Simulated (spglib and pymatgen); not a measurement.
Space group I-42m (No. 121); a = 6.0784 Å, b = 6.0784 Å, c = 11.9300 Å, α = 90.00°, β = 90.00°, γ = 90.00°

```
atom  site  symmetry       x       y       z
----  ----  --------  ------  ------  ------
Mn      2a      -42m  0.0000  0.0000  0.0000
Si      2b      -42m  0.0000  0.0000  0.5000
Cu      4d      -4..  0.0000  0.5000  0.2500
Te      8i       ..m  0.2388  0.2388  0.3698
```

Problem. Do the factor-group analysis of the Γ-point phonons.

Solution. Point group -42m, 8 atoms in the primitive cell, 24 modes. Γ = 2A1 + A2 + 2B1 + 5B2 + 7E. Acoustic: B2 + E. IR active: 4B2 + 6E. Raman active: 2A1 + 2B1 + 4B2 + 6E. Silent: A2. (Labels as in phonopy's character tables, standard setting.)

The structure is the DFT-relaxed one (GGA, GGA+U or r2SCAN) of Materials Project entry mp-1025540. Analysis: spglib and pymatgen, 0.01 Å.
